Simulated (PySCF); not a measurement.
## Computed properties of SnH₂FCl, SMILES [F][SnH2][Cl]

SnH₂FCl, SMILES [SnH2]([Cl])[F]. Coordinates come from a r2SCAN-D4/def2-TZVP optimisation. The def2 effective core potentials stand for the cores of Sn; spin–orbit coupling is left out. Other conformers were not sampled. All values are computed for the isolated molecule unless a solvent is named; none is compared with measurement here.

**Structure.** The optimised structure has Cs symmetry. All 9 harmonic modes at r2SCAN-D4/def2-TZVP (PySCF) are real, so it is a minimum. With heavy atoms numbered as in [SnH2:1]([F:2])[Cl:3], the shortest bond between them is Sn1–F2 at 1.916 Å and the longest Sn1–Cl3 at 2.316 Å.

**Vibrations.** The strongest infrared lines (harmonic, unscaled, degenerate partners summed) lie at 616 cm⁻¹ (149 km/mol, F 57 %, H 29 %, Sn 14 %), 1989 cm⁻¹ (120 km/mol, H 99 %), 659 cm⁻¹ (70 km/mol, H 91 %, F 9 %). The softest mode is at 146 cm⁻¹ and the zero-point energy is 10.5 kcal/mol.

**Electronic structure.** ωB97X/def2-TZVPD (PySCF) places the frontier levels at -11.57 and 0.73 eV, a gap of 12.30 eV, and gives a dipole moment of 3.12 D and a mean polarisability of 52.2 bohr³.

**Excitations.** TDDFT-CAM-B3LYP/def2-SVPD (PySCF) has S1 at 6.60 eV (188 nm, f = 0.036, weak); the most intense of the 10 singlets computed lies at 8.51 eV (f = 0.34). T1 (TDA) is at 5.92 eV. No vertical singlet excitation falls in the visible range (under 3.1 eV).
